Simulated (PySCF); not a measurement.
Gas-phase reaction: SnI4 + 4 HBr ⇌ SnBr4 + 4 H + 2 I2

Energies from PySCF (xtb for GFN2), thermal terms from the rigid-rotor harmonic-oscillator model, ideal gas at 1 bar. † marks an energy on the PBE0/def2-TZVP geometry and frequencies; other levels use their own. MP2 and CCSD(T) freeze the core. Open shells (unrestricted): H (multiplicity 2); the rest are closed-shell singlets. GFN2 has no spin-polarisation term. B3LYP is the form with VWN-RPA correlation. I, Sn: scalar-relativistic def2 core potential, no spin-orbit coupling. Br: all electrons, no relativistic terms. MP2 isn't extrapolated to the basis-set limit; its ΔH°(298 K) is 901.1 kJ in def2-SVP and 926.9 kJ in def2-TZVPP. CCSD(T) isn't extrapolated to the basis-set limit. The harmonic model lacks anharmonicity and excited electronic states, which grow with temperature; levels with a mode under 35 cm⁻¹ are left out. Soft modes under 120 cm⁻¹ make the harmonic entropy rough for SnI4, SnBr4.

```json
[
 {"level": "B3LYP/def2-TZVP†", "ΔE electronic, kJ": "980", "ΔH°(298 K), kJ": "930", "ΔS°(298 K), J/K": "151", "ΔG°(600 K), kJ": "834"},
 {"level": "BLYP/def2-TZVP†", "ΔE electronic, kJ": "961", "ΔH°(298 K), kJ": "911", "ΔS°(298 K), J/K": "151", "ΔG°(600 K), kJ": "815"},
 {"level": "CCSD(T)/def2-SVP†", "ΔE electronic, kJ": "995", "ΔH°(298 K), kJ": "945", "ΔS°(298 K), J/K": "151", "ΔG°(600 K), kJ": "849"},
 {"level": "GFN2-xTB", "ΔE electronic, kJ": "1099", "ΔH°(298 K), kJ": "1056", "ΔS°(298 K), J/K": "165", "ΔG°(600 K), kJ": "952"},
 {"level": "M06-2X/def2-TZVP†", "ΔE electronic, kJ": "947", "ΔH°(298 K), kJ": "896", "ΔS°(298 K), J/K": "151", "ΔG°(600 K), kJ": "801"},
 {"level": "MP2/def2-SVP†", "ΔE electronic, kJ": "951", "ΔH°(298 K), kJ": "901", "ΔS°(298 K), J/K": "151", "ΔG°(600 K), kJ": "806"},
 {"level": "PBE/def2-SVP", "ΔE electronic, kJ": "954", "ΔH°(298 K), kJ": "905", "ΔS°(298 K), J/K": "153", "ΔG°(600 K), kJ": "809"},
 {"level": "PBE0/def2-SVP†", "ΔE electronic, kJ": "974", "ΔH°(298 K), kJ": "924", "ΔS°(298 K), J/K": "151", "ΔG°(600 K), kJ": "829"},
 {"level": "r2SCAN/def2-TZVP†", "ΔE electronic, kJ": "963", "ΔH°(298 K), kJ": "912", "ΔS°(298 K), J/K": "151", "ΔG°(600 K), kJ": "817"},
 {"level": "ωB97X-V/def2-TZVP†", "ΔE electronic, kJ": "969", "ΔH°(298 K), kJ": "918", "ΔS°(298 K), J/K": "151", "ΔG°(600 K), kJ": "823"}
]
```
ΔH° is lowest at M06-2X/def2-TZVP† and highest at GFN2-xTB. No reference value is set beside these.
